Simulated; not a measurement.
# CaSe2 (built on the sites of a database entry of BaO2): a soft mode frozen in, part 2 of 3

Wanted: the energy along a soft mode of CaSe2 (built on the sites of a database entry of BaO2) and the structure at the end.

DFT PBE+D3(BJ), scalar-relativistic, plane waves, PAW.

So far, highest frequency on the path or at a solved wavevector (cm⁻¹): step 2 (phonons on a q mesh) 263. Also lowest frequency on the path (cm⁻¹): step 2 -58.3.

The structure was built from a prototype and need not be the compound's stable phase.

## 3. The mode frozen in, largest atomic shift 0 Å

The mode followed lies at q = (-0.5, -0.5, -0.5) with frequency 34.5i cm⁻¹ and is 2-fold degenerate, one of the unstable modes though not the softest. At small amplitude the distorted cell has space group no. 59 by a symmetry search on the positions. The undistorted cell that holds it gives the zero of energy on the same k mesh.

System of this step: CaSe2 (built on the sites of a database entry of BaO2). Symmetry: I4/mmm, No. 139, tetragonal system. Conventional cell: a = 3.904 Å, b = 3.904 Å, c = 9.908 Å, α = 90.00°, β = 90.00°, γ = 90.00°. Nearest to Ca lie 10 Se at 3.02 to 3.73 Å. Se has 1 Se at 2.46 Å and 5 Ca at 3.02 to 3.73 Å nearest. Farther neighbours and most contacts between anions are not listed.

The input, input.yaml:

```yaml
crystal:
  lattice:
    - [0.0, -3.9042164378, 0.0]
    - [-3.9042164378, 0.0, 0.0]
    - [0.0, 0.0, -9.9084675973]
  atoms:
    - { symbol: Ca, position: [0.5, 0.5, 0.5] }
    - { symbol: Ca, position: [0.0, 0.0, 0.0] }
    - { symbol: Se, position: [0.5, 0.5, 0.1240586513] }
    - { symbol: Se, position: [1.0, 1.0, 0.6240586513] }
    - { symbol: Se, position: [0.0, 0.0, 0.3759413487] }
    - { symbol: Se, position: [0.5, 0.5, 0.8759413487] }
kpoints:
  mp_grid: { grid: [8, 8, 4] }
hamiltonian:
  xc: pbe
  dispersion: d3bj
scf:
  occupations: { method: gaussian, width: 0.01 }
output:
  forces: true
  stress: true
  eigenvalues: true
```

Launch:

```sh
$ dft run input.yaml --threads 4 --pin off --max-ram 7168MiB --backend cpu --events-out ev --progress --plain --runs-dir out
```

Numbers of over 12 decimals in the logs are rounded to 6 here.

The log of the run:

```text
[...]
Crystal: 6 atoms, lattice volume = 151.034 Å³
Basis set: ecut = 420 eV, 2985 PW (Γ), exchange–correlation on 54×54×144 points (8 copies of the dense FFT grid, shifted against one another)
Bands: 51, of which v1, the nominal top of the filled ones, is band 42 counted from 1 (41 counted from 0)
Symmetry: 32 space group operations
[...]
k-points: 45 of 256
[...]
k-point 0: bands = [... 38 lower, 7.0859, 7.0859, 8.1073, 8.1073, 8.5132, 9.5506, 9.7624, 10.0850, ... 4 higher]
  k-point 1: bands = [... 38 lower, 7.3004, 7.3004, 7.9848, 7.9848, 8.6929, 9.5791, 9.7111, 9.7286, ... 4 higher]
  k-point 2: bands = [... 38 lower, 7.6731, 7.6731, 7.6731, 7.6731, 9.1339, 9.1339, 9.6512, 9.6512, ... 4 higher]
  k-point 44: bands = [... 38 lower, 5.9781, 5.9781, 5.9781, 5.9781, 9.0964, 9.0964, 12.8538, 12.8538, ... 4 higher]
[key lines of the parts left out:]
SCF converged after 6 iterations
Free energy (F): -25519.050209 eV
Fermi energy:    8.431502 eV
P = ⅓ Tr σ = 0.0025 GPa (0.025 kbar)
```

Wall time 9.7 s (4 threads of Arm Neoverse N1, shared host); peak memory 0.61 GiB.

Numbers from this step:

* pressure: 0.002482 GPa
* gap on the k-mesh: 0.1642 eV
* energy from the undistorted cell: 0 meV/atom

The run ends at a pressure of 0.00 GPa, with forces up to 0.0028 eV/Å.

## 4. The mode frozen in, largest atomic shift 0.6 Å

The atoms are moved along the unstable eigenvector, the largest shift by 0.6 Å, with the cell fixed.

input.yaml, the sections that differ from step 3:

```yaml
crystal:
  lattice:
    - [0.0, -3.9042164378, 0.0]
    - [-3.9042164378, 0.0, 0.0]
    - [0.0, 0.0, -9.9084675973]
  atoms:
    - { symbol: Ca, position: [0.5, 0.3575391481, 0.5] }
    - { symbol: Ca, position: [0.0, 0.1424608519, 0.0] }
    - { symbol: Se, position: [0.5, 0.6536800046, 0.1240586513] }
    - { symbol: Se, position: [1.0, 0.8463199954, 0.6240586513] }
    - { symbol: Se, position: [0.0, -0.1536800046, 0.3759413487] }
    - { symbol: Se, position: [0.5, 0.6536800046, 0.8759413487] }
# kpoints, hamiltonian, scf, output: as in step 3
```

The log of the run:

```text
[...]
Crystal: 6 atoms, lattice volume = 151.034 Å³
Basis set: ecut = 420 eV, 2985 PW (Γ), exchange–correlation on 54×54×144 points (8 copies of the dense FFT grid, shifted against one another)
Bands: 51, of which v1, the nominal top of the filled ones, is band 42 counted from 1 (41 counted from 0)
Symmetry: 8 space group operations
[...]
k-points: 75 of 256
[...]
k-point 0: bands = [... 38 lower, 6.8930, 7.3475, 7.6517, 8.2176, 8.5578, 9.6209, 9.6534, 10.8080, ... 5 higher]
  k-point 1: bands = [... 38 lower, 7.2306, 7.4181, 7.6979, 8.0721, 8.8814, 9.6286, 9.7004, 10.3488, ... 5 higher]
  k-point 2: bands = [... 38 lower, 7.5786, 7.5786, 7.6988, 7.6988, 9.4170, 9.4170, 9.9118, 9.9118, ... 5 higher]
  k-point 74: bands = [... 38 lower, 5.8312, 5.8312, 6.4487, 6.4487, 9.6510, 9.6510, 11.8281, 11.8281, ... 5 higher]
[key lines of the parts left out:]
SCF converged after 7 iterations
Free energy (F): -25519.136633 eV
Fermi energy:    8.705962 eV
P = ⅓ Tr σ = 0.6220 GPa (6.220 kbar)
```

Elapsed: 16 s, on 4 threads; peak memory 0.72 GiB.

This step gave:

```
pressure                         : 0.6220 GPa
gap on the k-mesh                : 0 eV
energy from the undistorted cell : -14.40 meV/atom
```

The energy, extrapolated to zero smearing, is -14.40 meV/atom against the undistorted cell.

The run ends at a pressure of 0.62 GPa, with forces up to 0.21 eV/Å.

## 5. Energy along the mode, all amplitudes (two of the runs are shown above)

An imaginary frequency means negative curvature, so the energy should fall and then rise again as anharmonic terms take over.

This step gave:

| Item | Value |
| --- | --- |
| depth at the lowest point sampled | 14.40 meV/atom |
| largest atomic shift at that point | 0.6 Å |

The energy from the parent by largest atomic shift:

```csv
largest atomic shift (Å),energy from the parent (meV/atom)
0.000,0
0.040,-0.225
0.080,-0.882
0.140,-2.57
0.220,-5.69
0.320,-9.90
0.450,-13.9
0.600,-14.4
```

Displacement at unit largest shift by atom:

```csv
atom,x (Å),y (Å),z (Å),size
Ca1,0.93,0.00,0.00,0.93
Ca2,-0.93,0.00,0.00,0.93
Se3,-1.00,0.00,0.00,1.00
Se4,1.00,0.00,0.00,1.00
Se5,1.00,0.00,0.00,1.00
Se6,-1.00,0.00,0.00,1.00
```

The lowest of the steps tried is the last one, at 0.6 Å, 14.4 meV/atom below the parent; the bottom of the well need not coincide with a step.

## 6. Relaxing from the distorted cell

Starting from the lowest point found, all atoms and the cell are let go, so that strain and other modes of the same symmetry can join in.

Edit input.yaml of step 4 so:

```diff
@@ -23 +23,6 @@
   eigenvalues: true
+relax:
+  adjacent_minimum: "off"
+  f_tol: 0.002
+  max_steps: 120
+  cell: { stress_tol: 0.03 }
```

The log of the run:

```text
[...]
Crystal: 6 atoms, lattice volume = 151.034 Å³
Basis set: ecut = 420 eV, 2985 PW (Γ), exchange–correlation on 54×54×144 points (8 copies of the dense FFT grid, shifted against one another)
Bands: 51, of which v1, the nominal top of the filled ones, is band 42 counted from 1 (41 counted from 0)
Symmetry: 8 space group operations
[...]
k-points: 75 of 256
[...]
SCF iter   1: F=—  HF=-25519.139203 eV  |F-HF|=—  |Δ(HF+E_count)|=         —  Δρ=2.37e-3  dr2=1.50e-2  ethr=1.77e-3  ⟨swp⟩=8.7  Hψ=16919  notcnv=0
[...]
SCF iter   7: F=-25519.136633 eV  HF=-25519.136633 eV  |F-HF|=3.61e-9  |Δ(HF+E_count)|=   1.06e-8  Δρ=1.54e-6  dr2=6.05e-9  ethr=1.19e-10  ⟨swp⟩=9.2  Hψ=16544  notcnv=0
SCF 1 converged in 7 iterations: F = -25519.136633 eV  dr2 = 6.05e-9
[...]
relax step   1: F+E_penalty+E_count = -25519.13663300 eV  Δ(F+E_penalty+E_count) = +0.000e0 eV  max|allowed force component| = 2.057e-1 eV/Å  Δτ_max = 0.0000 Å  P = +0.622 GPa  Ω = 151.034 Å³  (7 SCF iters, dr2 threshold 1.00e-7 eV, accepted)
Crystal: 6 atoms, lattice volume = 152.446 Å³
[...]
SCF iter   6: F=-25519.143250 eV  HF=-25519.143250 eV  |F-HF|=3.08e-7  |Δ(HF+E_count)|=   2.32e-6  Δρ=1.13e-5  dr2=3.70e-7  ethr=7.14e-10  ⟨swp⟩=7.8  Hψ=17878  notcnv=0
SCF 2 converged in 6 iterations: F = -25519.143250 eV  dr2 = 3.70e-7
[...]
relax step   2: F+E_penalty+E_count = -25519.14324976 eV  Δ(F+E_penalty+E_count) = -6.617e-3 eV  max|allowed force component| = 1.914e-2 eV/Å  Δτ_max = 0.0727 Å  P = -0.262 GPa  Ω = 152.446 Å³  energy of the carried Pulay correction = -6.989e-5 eV  (6 SCF iters, dr2 threshold 6.00e-7 eV, accepted)
Crystal: 6 atoms, lattice volume = 151.583 Å³
[...]
SCF iter   6: F=-25519.146175 eV  HF=-25519.146174 eV  |F-HF|=3.10e-7  |Δ(HF+E_count)|=   1.92e-6  Δρ=1.33e-5  dr2=2.70e-7  ethr=5.58e-10  ⟨swp⟩=6.1  Hψ=16536  notcnv=0
SCF 3 converged in 6 iterations: F = -25519.146175 eV  dr2 = 2.70e-7
relax step   3: F+E_penalty+E_count = -25519.14617459 eV  Δ(F+E_penalty+E_count) = -2.925e-3 eV  max|allowed force component| = 2.960e-3 eV/Å  Δτ_max = 0.0400 Å  P = -0.005 GPa  Ω = 151.583 Å³  energy of the carried Pulay correction = -2.726e-5 eV  (6 SCF iters, dr2 threshold 4.69e-7 eV, accepted)
[...]
relax step   4: F+E_penalty+E_count = -25519.14623376 eV  Δ(F+E_penalty+E_count) = -5.918e-5 eV  max|allowed force component| = 2.567e-3 eV/Å  Δτ_max = 0.0040 Å  P = +0.013 GPa  Ω = 151.616 Å³  energy of the carried Pulay correction = -2.889e-5 eV  (6 SCF iters, dr2 threshold 1.23e-8 eV, accepted)
[...]
relax step   5: F+E_penalty+E_count = -25519.14624177 eV  Δ(F+E_penalty+E_count) = -8.005e-6 eV  max|allowed force component| = 8.644e-4 eV/Å  Δτ_max = 0.0034 Å  P = -0.001 GPa  Ω = 151.692 Å³  energy of the carried Pulay correction = -3.265e-5 eV  (7 SCF iters, dr2 threshold 4.12e-10 eV, accepted)
[...]
SCF iter   6: F=-25519.146275 eV  HF=-25519.146275 eV  |F-HF|=3.64e-12  |Δ(HF+E_count)|=  1.82e-10  Δρ=3.30e-8  dr2=3.75e-12  ethr=1.00e-12  ⟨swp⟩=5.0  Hψ=15939  notcnv=0
SCF 6 converged in 6 iterations: F = -25519.146275 eV  dr2 = 3.75e-12
relax step   6: F+E_penalty+E_count = -25519.14627513 eV  Δ(F+E_penalty+E_count) = -3.336e-5 eV  max|allowed force component| = 8.675e-4 eV/Å  Δτ_max = 0.0000 Å  P = -0.001 GPa  Ω = 151.692 Å³  stress off target by 1.71e-3 GPa  SCF on the basis re-selected at this cell (its energy is not comparable with the rows above)  (6 SCF iters)
basis re-selected at this cell: Δ(F+E_penalty+E_count) = -3.336e-5 eV, ΔP = -0.000 GPa vs the last step (what re-selecting the basis moved, of the pressure what is left beyond the Pulay correction that the steps carried, after the strain that the cell walked since its last selection, with what the two solves' SCF thresholds leave and, on support functions, any second-order correction that the steps lacked; it is no m [...]
SCF converged after 6 iterations
Free energy (F): -25519.146275 eV
[...]
Internal energy: -25519.146275 eV  (E = F + TS)
E sigma→0 (E₀):  -25519.146275 eV
Entropy (-TS):   -0.000000 eV (-0.000 meV/atom)
Fermi energy:    8.620222 eV
[...]
--- Forces (eV/Å), atoms counted from 1 ---
  atom   1  Ca     0.00086754    -0.00000000     0.00000000
  atom   2  Ca    -0.00086754     0.00000000     0.00000000
  atom   3  Se     0.00013444     0.00000000     0.00037462
  atom   4  Se    -0.00013444     0.00000000     0.00037462
  atom   5  Se    -0.00013444    -0.00000000    -0.00037462
  atom   6  Se     0.00013444    -0.00000000    -0.00037462
  max |Σ_I F_I| component: 0.00e0 eV/Å
--- Stress (GPa, compression-positive) ---
       -0.001706       0.000000       0.000000
        0.000000      -0.000742       0.000000
        0.000000       0.000000       0.000215
  P = ⅓ Tr σ = -0.0007 GPa (-0.007 kbar)
--- Band table (eV; the first three rows and the last of 75) ---
  k-point 0: bands = [... 38 lower, 6.8574, 7.2717, 7.4931, 8.1830, 8.4382, 9.5804, 9.6292, 10.6520, ... 5 higher]
  k-point 1: bands = [... 38 lower, 7.2092, 7.3319, 7.5667, 8.0404, 8.7616, 9.6049, 9.6404, 10.2117, ... 5 higher]
  k-point 2: bands = [... 38 lower, 7.4720, 7.4720, 7.6734, 7.6734, 9.3536, 9.3536, 9.7956, 9.7956, ... 5 higher]
  k-point 74: bands = [... 38 lower, 5.7948, 5.7948, 6.3815, 6.3815, 9.4878, 9.4878, 11.7900, 11.7900, ... 5 higher]
--- Relaxed structure (5 steps of the walk, 5 accepted, 1 SCFs on fresh bases) ---
  F+E_penalty+E_count = -25519.14627513 eV   max|allowed force component| = 8.675e-4 eV/Å   (the final SCF, on the basis selected at the relaxed cell)
  cell:  # Å, volume = 151.6918 Å³
    - [0.0, -3.895582, 0.0]
    - [-3.922235, 0.0, 0.0]
    - [0.0, 0.0, -9.927872]
  atoms:
    - { symbol: Ca, position: [0.500000, 0.357358, 0.5] }
    - { symbol: Ca, position: [0, 0.142642, 0] }
    - { symbol: Se, position: [0.500000, 0.647029, 0.125086] }
    - { symbol: Se, position: [1.000000, 0.852971, 0.625086] }
    - { symbol: Se, position: [0, -0.147029, 0.374914] }
    - { symbol: Se, position: [0.500000, 0.647029, 0.874914] }
```

It took 1.7 min on 4 threads; peak memory 0.76 GiB; 6.9 min of CPU time.

Step by step:

```csv
step,energy less that of the first step (eV),largest force component (eV/Å),pressure (GPa),volume (Å³)
1,0.0000,0.2057,0.62,151.03
2,-0.0066,0.0191,-0.26,152.45
3,-0.0095,0.0030,0.00,151.58
4,-0.0096,0.0026,0.01,151.62
5,-0.0096,0.0009,0.00,151.69
6*,-0.0096,0.0009,0.00,151.69
```

Relaxation steps marked * repeat the geometry before them on a plane-wave basis chosen anew for their cell, so energy and pressure can jump there.

The run keeps the 8 symmetry operations that it works with, so distortions that break them were not tested.

```csv
cell as run,before,after,change
a (Å),3.904,3.896,-0.2 %
b (Å),3.904,3.922,+0.5 %
c (Å),9.908,9.928,+0.2 %
volume (Å³/atom),25.17,25.28,+0.4 %
```

The atoms that moved most (Å, as changes of fractional coordinates times the final cell):

```csv
atom,dx,dy,dz,length
Se4,-0.026,0.000,-0.010,0.028
Se5,-0.026,0.000,0.010,0.028
Se6,0.026,0.000,0.010,0.028
Se3,0.026,0.000,-0.010,0.028
```

The relaxed structure:

```xyz
6
Lattice="0.0000 -3.8956 0.0000 -3.9222 0.0000 0.0000 0.0000 0.0000 -9.9279" Properties=species:S:1:pos:R:3 pbc="T T T"
Ca   -1.4016   -1.9478   -4.9639
Ca   -0.5595    0.0000    0.0000
Se   -2.5378   -1.9478   -1.2418
Se   -3.3456   -3.8956   -6.2058
Se    0.5767    0.0000   -3.7221
Se   -2.5378   -1.9478   -8.6860
```

This step gave:

```
pressure        : -7.44e-4 GPa
volume per atom : 25.28 Å³
```

The distorted start has space group Pmmn; the relaxation ends in Pmmn.

## 7. The new phase in its own primitive cell

The relaxed structure is symmetrised, reduced to its primitive cell and relaxed tightly, as its phonons need.

The input, input.yaml:

```yaml
crystal:
  lattice:
    - [3.8955817136, 0.0, 0.0]
    - [0.0, 9.9278718468, 0.0]
    - [0.0, 0.0, 3.9222347604]
  atoms:
    - { symbol: Ca, position: [0.5, 0.5, 0.392642008] }
    - { symbol: Ca, position: [0.0, 0.0, 0.607357992] }
    - { symbol: Se, position: [0.5, 0.1250862641, 0.1029707132] }
    - { symbol: Se, position: [0.0, 0.6250862641, 0.8970292868] }
    - { symbol: Se, position: [0.0, 0.3749137359, 0.8970292868] }
    - { symbol: Se, position: [0.5, 0.8749137359, 0.1029707132] }
kpoints:
  mp_grid: { grid: [8, 4, 8] }
hamiltonian:
  xc: pbe
  dispersion: d3bj
scf:
  occupations: { method: gaussian, width: 0.01 }
output:
  forces: true
  stress: true
  eigenvalues: true
relax:
  adjacent_minimum: "off"
  f_tol: 0.001
  max_steps: 60
  cell: { stress_tol: 0.01 }
```

The log of the run:

```text
[...]
Crystal: 6 atoms, lattice volume = 151.692 Å³
Basis set: ecut = 420 eV, 2985 PW (Γ), exchange–correlation on 54×144×54 points (8 copies of the dense FFT grid, shifted against one another)
Bands: 51, of which v1, the nominal top of the filled ones, is band 42 counted from 1 (41 counted from 0)
Symmetry: 8 space group operations
[...]
k-points: 75 of 256
[...]
cell:  # Å, volume = 151.6918 Å³
    - [3.8955817136, 0.0, 0.0]
    - [0.0, 9.9278718468, 0.0]
    - [0.0, 0.0, 3.9222347604]
  atoms:
    - { symbol: Ca, position: [0.5, 0.5, 0.392642] }
    - { symbol: Ca, position: [0.0, 0.0, 0.607358] }
    - { symbol: Se, position: [0.5, 0.1250862641, 0.102971] }
    - { symbol: Se, position: [0.0, 0.6250862641, 0.897029] }
    - { symbol: Se, position: [0.0, 0.3749137359, 0.897029] }
    - { symbol: Se, position: [0.5, 0.874914, 0.102971] }
[key lines of the parts left out:]
SCF converged after 6 iterations
Free energy (F): -25519.146275 eV
Fermi energy:    8.620221 eV
P = ⅓ Tr σ = -0.0007 GPa (-0.007 kbar)
```

Run time: 37 s. Hardware: 4 threads; peak memory 0.75 GiB.

Little changed from the start: no atom moved by 0.005 Å and no cell edge by 0.1 %.

The largest force component left is 0.87 meV/Å and the pressure is -0.001 GPa, within the tolerances set. The cell now holds 25.28 Å³/atom.

[end of part 2 of 3]

[Logs are printed without paths, hosts, clocks, repeated set-up lines and the standing remarks that a program may print on its own settings, such as how far it seeks lower states.]

[Hosts, paths, dates, database ids (printed as entryN), source tags and the programs' standing remarks are cut or masked in the printed files.]
